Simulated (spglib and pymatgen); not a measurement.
**Ba in Cmcm**

```cif
data_Ba4
_chemical_formula_sum 'Ba4'
_space_group_name_H-M_alt 'Cmcm'
_space_group_IT_number 63
_space_group_name_Hall '-C 2c 2'
_cell_length_a 7.26506
_cell_length_b 4.90869
_cell_length_c 7.27813
_cell_angle_alpha 90.000
_cell_angle_beta 90.000
_cell_angle_gamma 90.000
loop_
_space_group_symop_operation_xyz
  'x, y, z'
  '-x, -y, -z'
  '-x, -y, z+1/2'
  'x, y, -z+1/2'
  'x, -y, -z'
  '-x, y, z'
  '-x, y, -z+1/2'
  'x, -y, z+1/2'
  'x+1/2, y+1/2, z'
  '-x+1/2, -y+1/2, -z'
  '-x+1/2, -y+1/2, z+1/2'
  'x+1/2, y+1/2, -z+1/2'
  'x+1/2, -y+1/2, -z'
  '-x+1/2, y+1/2, z'
  '-x+1/2, y+1/2, -z+1/2'
  'x+1/2, -y+1/2, z+1/2'
loop_
_atom_site_label
_atom_site_type_symbol
_atom_site_symmetry_multiplicity
_atom_site_Wyckoff_symbol
_atom_site_fract_x
_atom_site_fract_y
_atom_site_fract_z
_atom_site_occupancy
Ba1 Ba 4 c 0.00000 0.25587 0.25000 1
```

Question: Decompose the zone-centre vibrations into irreducible representations and say which are IR or Raman active.

Answer: Point group mmm, 2 atoms in the primitive cell, 6 modes. Γ = Ag + B1g + B3g + B1u + B2u + B3u. Acoustic: B1u + B2u + B3u. IR active: none. Raman active: Ag + B1g + B3g. Silent: none. (Labels as in phonopy's character tables, standard setting.)

Structure: Materials Project mp-1096840, relaxed with DFT. (spglib and pymatgen; tolerance 0.01 Å.)
